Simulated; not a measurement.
Some atoms of an NVE trajectory of AlN (zinc blende; a metastable form), cell Al32N32, with the crystal as the starting point, held near 2 GPa [in the run: it stayed crystalline; mean temperature 2210 K (target 2100 K); density 3.08 g/cm³, volume +5 % from the start crystal's]; time step 1.0 fs, velocity Verlet. All values below come from PBE (plane waves, PAW). On the run's last frame a denser k-mesh moved the forces by 0.029 eV/Å rms, the static pressure by 0.23 GPa and the free energy by -15 meV/atom, which is about how far such values are converged.

```json
[
 {"atom": "N26", "mass (u)": "14.007", "x y z (Å)": "1.15210 5.94297 7.46446", "v (Å/fs)": "-0.028134 -0.005564 -0.012087", "F (eV/Å)": "-4.1369 -0.1343 1.1765"},
 {"atom": "Al45", "mass (u)": "26.982", "x y z (Å)": "6.28353 0.31772 6.33742", "v (Å/fs)": "-0.005044 0.005200 0.003908", "F (eV/Å)": "2.7732 1.4037 3.4125"},
 {"atom": "Al47", "mass (u)": "26.982", "x y z (Å)": "6.52614 2.80963 4.26130", "v (Å/fs)": "0.015522 0.009895 -0.010493", "F (eV/Å)": "-2.3093 0.3715 -0.6346"},
 {"atom": "N56", "mass (u)": "14.007", "x y z (Å)": "7.47334 8.36541 3.06145", "v (Å/fs)": "0.003195 -0.015581 -0.011520", "F (eV/Å)": "0.4019 0.8166 1.9891"}
]
```

Question: Give their positions one step later.

Answer: x' = x + vΔt + FΔt²/(2m), with 1 eV/(Å·u) = 0.0096485 Å/fs².
```tsv
atom	x' y' z' (Å)
N26	1.12254 5.93736 7.45278
Al45	6.27898 0.32317 6.34194
Al47	6.54125 2.81959 4.25070
N56	7.47667 8.35011 3.05062
```
